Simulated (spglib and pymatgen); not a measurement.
Space group P6₃/mmc (No. 194); a = 2.8247 Å, b = 2.8247 Å, c = 9.6808 Å, α = 90.00°, β = 90.00°, γ = 120.00°

| atom | site | symmetry | x | y | z |
|---|---|---|---|---|---|
| Tc | 4f | 3m. | 0.3333 | 0.6667 | 0.1075 |
| N | 2d | -6m2 | 0.6667 | 0.3333 | 0.2500 |

Question: Expand the sites to the full conventional cell.

Answer: 6 atoms, in fractional coordinates:

```
atom       x       y       z
----  ------  ------  ------
Tc    0.3333  0.6667  0.1075
Tc    0.3333  0.6667  0.3925
Tc    0.6667  0.3333  0.6075
Tc    0.6667  0.3333  0.8925
N     0.3333  0.6667  0.7500
N     0.6667  0.3333  0.2500
```

The structure is the DFT-relaxed one (GGA, GGA+U or r2SCAN) of Materials Project entry mp-1019316. (spglib and pymatgen; tolerance 0.01 Å.)
